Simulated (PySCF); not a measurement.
Gas-phase reaction: 4 GeH3F + 2 GeF3 + F2 → 6 GeH2F2

Method: PySCF energies plus ideal-gas RRHO corrections (1 bar). † marks an energy on the PBE0/def2-TZVP geometry and frequencies. Open shells (unrestricted): GeF3 (multiplicity 2); the rest are closed-shell singlets. Ge: all electrons, no relativistic terms. GeF3, GeH2F2: computed as isolated molecules; such fragments, hydroxides, amides, oligomers or adducts are transient or little studied in the gas.

PBE0/def2-QZVP† gives ΔH°(298 K) = -934 kJ.

### Question
What do LDA/def2-TZVP†, BLYP/def2-TZVP†, ωB97M-V/def2-TZVP† give?

### Answer
LDA/def2-TZVP†: -946 kJ; BLYP/def2-TZVP†: -868 kJ; ωB97M-V/def2-TZVP†: -946 kJ. For scale, ΔH°(298 K) is -934 kJ at this level, -946 kJ at ωB97M-V/def2-TZVP†, and runs from -1008 to -800 kJ over the 20 levels computed.
